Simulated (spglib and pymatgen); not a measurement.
**Rb(CoSe)2 in I4/mmm**

Space group I4/mmm (No. 139); a = b = 3.917 Å, c = 13.952 Å, α = β = γ = 90.00°

| atom | site | symmetry | x | y | z |
|---|---|---|---|---|---|
| Rb | 2a | 4/mmm | 0.0000 | 0.0000 | 0.0000 |
| Co | 4d | -4m2 | 0.0000 | 0.5000 | 0.2500 |
| Se | 4e | 4mm | 0.0000 | 0.0000 | 0.3441 |

Q: Describe the stacking of atomic layers parallel to (110) and the surface mesh of an ideal cut.

A: Surface mesh 5.540 Å × 7.506 Å, angle 111.7°, area 38.65 Å². The stacking repeats (up to a lateral shift) every 2.770 Å. Layers (atoms within 0.1 Å grouped), per mesh:

```
layer  height (Å)   atoms  gap to next (Å)
-----  ----------  ------  ---------------
1            0.00     Co2             1.39
2            1.39  Rb Se2             1.39
```

Coordinates from mp-570091 of the Materials Project (computed, not measured). (spglib and pymatgen; tolerance 0.01 Å.)
